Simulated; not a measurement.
HBN, charge +1, singlet, at a GFN2-xTB geometry (a state made from the parent by changing its charge). Base run: HF/pcseg-1 run with an electronic-structure code.

The input:
Input for the program:
```yaml
crystal:
  periodic: [false, false, false]
  atoms:
    - {symbol: B, position_ang: [-0.00000000, -0.00000000, -0.83000419]}
    - {symbol: N, position_ang: [0.00000000, 0.00000000, 0.39090477]}
    - {symbol: H, position_ang: [0.00000000, 0.00000000, 1.41368758]}
basis:
  gaussian:
    orbitals: pcseg-1.json
hamiltonian:
  xc: hf
total_charge: 1
```
The basis file holds pcseg-1 in the JSON format of the Basis Set Exchange.

The bond that is stretched is that between atoms 1 and 2. A test that says stable can miss a lower solution.

The base run was repeated with changes; each row names its change, and settings that it needs were set with it.

```tsv
change	ΔE vs base (eV)	<S^2>	stability test says
base	0.00	0.000	minimum (restricted orbitals)
spin_polarized = on; lower_state_search = off	0.00	0.000	undecided (no full test)
spin_polarized = on; lower_state_search = standard	-1.74	1.036	minimum
bond × 1.25	2.74	0.000	minimum (restricted orbitals)
spin_polarized = on; lower_state_search = off; bond × 1.25	3.93	0.000	undecided (no full test)
spin_polarized = on; lower_state_search = standard; bond × 1.25	-0.90	1.321	minimum
bond × 1.5	2.48	0.000	minimum (restricted orbitals)
spin_polarized = on; lower_state_search = off; bond × 1.5	8.87	0.000	undecided (no full test)
spin_polarized = on; lower_state_search = standard; bond × 1.5	0.46	1.283	minimum
bond × 1.8	2.51	0.000	minimum (restricted orbitals)
spin_polarized = on; lower_state_search = off; bond × 1.8	2.51	0.000	undecided (no full test)
spin_polarized = on; lower_state_search = standard; bond × 1.8	0.54	1.079	minimum
bond × 2.2	2.70	0.000	minimum (restricted orbitals)
spin_polarized = on; lower_state_search = off; bond × 2.2	2.70	0.000	undecided (no full test)
spin_polarized = on; lower_state_search = standard; bond × 2.2	0.72	1.006	minimum
bond × 3.0	3.06	0.000	minimum (restricted orbitals)
spin_polarized = on; lower_state_search = off; bond × 3.0	3.06	0.000	undecided (no full test)
spin_polarized = on; lower_state_search = standard; bond × 3.0	1.08	1.006	minimum
```

Where a bond breaks into two radicals, a solution with restricted orbitals usually stops being the lowest and lies too high; an unrestricted one lies lower at the price of spin contamination, which <S^2> shows.
